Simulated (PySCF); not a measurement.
Gas-phase reaction: 3 GaI + F2 ⇌ GaI3 + 2 GaF

Method: PySCF energies (xtb for GFN2) plus ideal-gas RRHO corrections (1 bar). † marks an energy on the PBE0/def2-TZVP geometry and frequencies; other levels use their own. All species are closed-shell singlets. B3LYP is the form with VWN-RPA correlation. I: scalar-relativistic def2 core potential, no spin-orbit coupling. Ga: all electrons, no relativistic terms. The harmonic model lacks anharmonicity and excited electronic states, which grow with temperature; levels with a mode under 35 cm⁻¹ are left out. Soft modes under 120 cm⁻¹ make the harmonic entropy rough for GaI3.

ΔH° and ΔS° at 298 K: B3LYP/def2-TZVP† -681 kJ, -140 J/K; BLYP/def2-TZVP† -646 kJ, -140 J/K; GFN2-xTB -803 kJ, -136 J/K; HF/def2-TZVP† -742 kJ, -140 J/K; M06-2X/def2-TZVP† -747 kJ, -140 J/K.

Question: With the heat capacities included, give log10 K (1 bar) at 500, 1000, 1200, 1400, 1800 K from B3LYP/def2-TZVP†, BLYP/def2-TZVP†, GFN2-xTB, HF/def2-TZVP†, M06-2X/def2-TZVP†.

Answer: 
| T (K) | B3LYP/def2-TZVP† | BLYP/def2-TZVP† | GFN2-xTB | HF/def2-TZVP† | M06-2X/def2-TZVP† |
|---|---|---|---|---|---|
| 500 | 63.9 | 60.2 | 76.8 | 70.2 | 70.7 |
| 1000 | 28.5 | 26.7 | 35.1 | 31.6 | 31.9 |
| 1200 | 22.6 | 21.1 | 28.1 | 25.2 | 25.5 |
| 1400 | 18.4 | 17.1 | 23.2 | 20.7 | 20.9 |
| 1800 | 12.9 | 11.9 | 16.6 | 14.6 | 14.8 |
